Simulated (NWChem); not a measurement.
Two isomers of CHF₂NOSi, each optimised at PBE0/def2-SVP with NWChem. Flexible species stand in one conformer each, which need not be the lowest. 

A: F[Si]1(F)N=CO1
B: N#CO[SiH](F)F

Problem. Which is lower in energy, by how much, and how do their other properties compare?

Solution. A is lower by 9.7 kcal/mol in electronic energy; with zero-point energies, B − A = 7.5 kcal/mol.
```tsv
	A	B
highest occupied level (eV)	-8.67	-9.19
orbital gap (eV)	7.66	9.56
dipole (D)	1.22	3.38
highest harmonic frequency (cm⁻¹)	3189	2452
zero-point energy (kcal/mol)	20.0	17.9
```
